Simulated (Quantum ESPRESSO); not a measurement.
Rb$_{3}$AsI$_{6}$, space group Fm-3m (No. 225):

```xyz
10
Lattice="0.0000 6.3479 6.3479 6.3479 0.0000 6.3479 6.3479 6.3479 0.0000" Properties=species:S:1:pos:R:3 pbc="T T T"
Rb     9.5219     9.5219     9.5219
Rb     3.1740     3.1740     3.1740
Rb     6.3479     6.3479     6.3479
As     0.0000     0.0000     0.0000
I      2.8768     6.3479     6.3479
I      9.8191     6.3479     6.3479
I      6.3479     2.8768     6.3479
I      6.3479     9.8191     6.3479
I      6.3479     6.3479     2.8768
I      6.3479     6.3479     9.8191
```
The cell comes from the Materials Project (a computed structure). It is Rb3AsI6 in Fm-3m; whether this form has been observed was not checked. Stability against distortions was not tested.

```json
[
 {"site": "Rb1", "Wyckoff letter": "c", "site symmetry": "-43m"},
 {"site": "Rb2", "Wyckoff letter": "b", "site symmetry": "m-3m"},
 {"site": "As", "Wyckoff letter": "a", "site symmetry": "m-3m"},
 {"site": "I", "Wyckoff letter": "e", "site symmetry": "4mm"}
]
```

Cores are frozen. I had no test against all-electron runs. Spin–orbit coupling is left out, a limit on I.

### Question
Where does symmetry force the field gradient to vanish or to be axial, and what does the PAW reconstruction of the field gradient on a scalar-relativistic PBE ground state (a modified build of Quantum ESPRESSO, JTH datasets) give?

### Answer
```
site                                by symmetry  Vzz (a.u.)   η_Q
----  -----------------------------------------  ----------  ----
Rb1                       vanishes (cubic site)           0     –
Rb2                       vanishes (cubic site)           0     –
As                        vanishes (cubic site)           0     –
I     axial, η = 0 (an axis of order 3 or more)       4.744  0.00
```
